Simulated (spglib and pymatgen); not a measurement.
Space group Cc (No. 9); a = 15.226 Å, b = 13.291 Å, c = 10.100 Å, α = γ = 90.00°, β = 99.86°

| atom | site | symmetry | x | y | z |
|---|---|---|---|---|---|
| K | 4a | 1 | 0.2330 | 0.4327 | 0.0828 |
| K | 4a | 1 | 0.3516 | 0.0814 | 0.8345 |
| K | 4a | 1 | 0.4774 | 0.5767 | 0.2469 |
| Ta | 4a | 1 | 0.1179 | 0.7082 | 0.1694 |
| Ta | 4a | 1 | 0.4336 | 0.2731 | 0.3540 |
| As | 4a | 1 | 0.1978 | 0.1513 | 0.4019 |
| Se | 4a | 1 | 0.3537 | 0.1524 | 0.5070 |
| Se | 4a | 1 | 0.0642 | 0.2488 | 0.0622 |
| Se | 4a | 1 | 0.0413 | 0.5980 | 0.3321 |
| Se | 4a | 1 | 0.3629 | 0.4220 | 0.4111 |
| Se | 4a | 1 | 0.1276 | 0.3132 | 0.4124 |
| Se | 4a | 1 | 0.2690 | 0.6713 | 0.2548 |
| Se | 4a | 1 | 0.1014 | 0.1578 | 0.8728 |
| Se | 4a | 1 | 0.0339 | 0.5396 | 0.1067 |
| Se | 4a | 1 | 0.1301 | 0.0958 | 0.5961 |
| Se | 4a | 1 | 0.4404 | 0.2986 | 0.0968 |
| Se | 4a | 1 | 0.3249 | 0.1916 | 0.1566 |

**Question.** Which lines does a powder of this crystal give with Cu Kα radiation (λ = 1.54184 Å)?

**Answer.** Simulated powder pattern, Cu Kα, λ = 1.54184 Å (kinematic, ideal powder, no thermal factors, no anomalous dispersion; the 30 strongest lines at most, above 1 %, up to 2θ = 90°):

```csv
2θ (°),d (Å),I/Imax (%),hkl
11.80,7.501,13,(200)
11.84,7.473,16,(-1 1 1)
13.28,6.667,100,(111)
13.32,6.646,48,(020)
19.02,4.667,8.2,(-2 2 1)+(-1 1 2)
19.62,4.524,8.6,(-3 1 1)
23.72,3.750,8.3,(400)
26.89,3.316,5.7,(330)
26.92,3.311,5.4,(-1 3 2)
27.31,3.266,6.9,(420)
27.36,3.260,9.8,(-1 1 3)
27.37,3.259,11,(-3 3 1)
30.04,2.975,12,(421)
30.11,2.968,12,(023)
30.16,2.964,28,(-2 4 1)
30.42,2.939,6.6,(-4 2 2)
30.43,2.937,8.8,(-3 1 3)
30.55,2.927,6.2,(510)
33.32,2.689,14,(511)
35.58,2.523,5.5,(-4 2 3)
35.60,2.522,7.9,(313)
36.04,2.492,6.2,(-2 0 4)
36.06,2.491,7.7,(-3 3 3)
36.10,2.488,7.2,(004)
38.35,2.347,13,(350)+(043)
38.47,2.340,9.8,(620)
38.58,2.334,8.1,(-2 2 4)+(531)
38.59,2.333,7.4,(-4 4 2)
47.33,1.920,6.6,(262)
48.98,1.860,5.4,(-6 2 4)
```

Structure: Materials Project mp-683905, relaxed with DFT. Worked out with spglib and pymatgen to 0.01 Å.
